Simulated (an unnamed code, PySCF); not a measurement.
The pair A = PH3 (SMILES P) (first 4 atoms), B = CH5N (SMILES CN); geometry from B3LYP-D3(BJ)/def2-TZVP.
(charge 0, multiplicity 1):
| atom | x (Å) | y (Å) | z (Å) |
|---|---|---|---|
| P | 0.4659 | 0.0437 | 0.2728 |
| H | -0.9130 | -0.1779 | 0.0470 |
| H | 0.2789 | 1.3565 | 0.7659 |
| H | 0.7085 | 0.4801 | -1.0611 |
| C | 0.3803 | 0.4707 | 3.9316 |
| N | -0.6627 | -0.2395 | 3.1930 |
| H | 0.1765 | 1.5422 | 3.8987 |
| H | 1.3393 | 0.3069 | 3.4380 |
| H | 0.4840 | 0.1772 | 4.9842 |
| H | -1.5724 | -0.0886 | 3.6118 |
| H | -0.4915 | -1.2376 | 3.1976 |

Rows in 6-31G* carry no dispersion term and start afresh at each structure (6-31G* with six Cartesian d functions).

Run with the unnamed code; PySCF for 6-31G* rows.

Total energies (hartree), monomers frozen at their geometry in the pair:

| structure | HF/6-31G* | PBE/def2-TZVPPD | B3LYP/def2-TZVPPD |
|---|---|---|---|
| AB | -437.6584581 | -438.7550777 | -439.0841519 |
| A in the pair's basis | -342.4476364 | -342.9840698 | -343.1778214 |
| B in the pair's basis | -95.2107037 | -95.7688103 | -95.9057844 |
| A | -342.4474807 | -342.9839922 | -343.1777469 |
| B | -95.2094087 | -95.7687051 | -95.9056929 |

Question: Work out the interaction energy without and with the counterpoise correction, and the superposition error, for each level.

Answer: 
E(AB) − E(A) − E(B), times 627.509 kcal/mol, with the monomers in their own basis and then in the pair's basis:
- HF/6-31G*: -0.98 uncorrected, -0.07 corrected; the monomers gain 0.91 kcal/mol from borrowed functions
- PBE/def2-TZVPPD: -1.49 uncorrected, -1.38 corrected; the monomers gain 0.11 kcal/mol from borrowed functions
- B3LYP/def2-TZVPPD: -0.45 uncorrected, -0.34 corrected; the monomers gain 0.10 kcal/mol from borrowed functions
